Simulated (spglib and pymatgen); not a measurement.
```cif
data_Cl2Nd8O16P2
_chemical_formula_sum 'Nd8 P2 Cl2 O16'
_space_group_name_H-M_alt 'Pmn21'
_space_group_IT_number 31
_space_group_name_Hall 'P 2ac -2'
_cell_length_a 13.10444
_cell_length_b 5.87024
_cell_length_c 5.84236
_cell_angle_alpha 90.000
_cell_angle_beta 90.000
_cell_angle_gamma 90.000
loop_
_atom_site_label
_atom_site_type_symbol
_atom_site_symmetry_multiplicity
_atom_site_Wyckoff_symbol
_atom_site_fract_x
_atom_site_fract_y
_atom_site_fract_z
_atom_site_occupancy
Nd1 Nd 4 b 0.16240 0.01680 0.06110 1
Nd2 Nd 4 b 0.33200 0.51270 0.03170 1
P1 P 2 a 0.00000 0.54260 0.00430 1
Cl1 Cl 2 a 0.00000 0.05270 0.49380 1
O1 O 4 b 0.24990 0.24270 0.79350 1
O2 O 4 b 0.26840 0.24290 0.29910 1
O3 O 2 a 0.00000 0.80560 0.04420 1
O4 O 4 b 0.09550 0.43320 0.11520 1
O5 O 2 a 0.50000 0.49780 0.23990 1
```

Problem. Compute the powder pattern for Cu Kα radiation (λ = 1.54184 Å).

Solution. Simulated powder pattern, Cu Kα, λ = 1.54184 Å (kinematic, ideal powder, no thermal factors, no anomalous dispersion; the 30 strongest lines at most, above 1 %, up to 2θ = 90°):

| 2θ (°) | d (Å) | I/Imax (%) | hkl |
|---|---|---|---|
| 13.51 | 6.552 | 22 | (200) |
| 22.52 | 3.949 | 24 | (111) |
| 29.73 | 3.005 | 100 | (311) |
| 30.46 | 2.935 | 21 | (020) |
| 30.60 | 2.921 | 21 | (002) |
| 40.74 | 2.215 | 6.7 | (511) |
| 41.30 | 2.186 | 5.5 | (420) |
| 41.34 | 2.184 | 9.2 | (600) |
| 41.41 | 2.180 | 5.6 | (402) |
| 43.72 | 2.070 | 20 | (022) |
| 45.97 | 1.974 | 7.4 | (222) |
| 49.62 | 1.837 | 3.3 | (131) |
| 49.82 | 1.830 | 3.3 | (113) |
| 52.20 | 1.752 | 11 | (620) |
| 52.27 | 1.750 | 2.9 | (422) |
| 52.30 | 1.749 | 12 | (602) |
| 53.67 | 1.708 | 18 | (331) |
| 53.74 | 1.706 | 4.0 | (711) |
| 53.86 | 1.702 | 18 | (313) |
| 61.73 | 1.503 | 8.8 | (622) |
| 63.38 | 1.468 | 2.9 | (040) |
| 63.72 | 1.461 | 2.9 | (004) |
| 68.28 | 1.374 | 9.3 | (911) |
| 71.71 | 1.316 | 6.9 | (333) |
| 84.60 | 1.145 | 4.8 | (931) |
| 84.75 | 1.144 | 4.8 | (913) |
| 86.58 | 1.124 | 4.3 | (642) |
| 86.81 | 1.122 | 4.4 | (624) |
| 87.68 | 1.113 | 3.2 | (351) |
| 88.13 | 1.108 | 3.3 | (315) |

Structure: Materials Project mp-1194344, relaxed with DFT. Analysis: spglib and pymatgen, 0.01 Å.
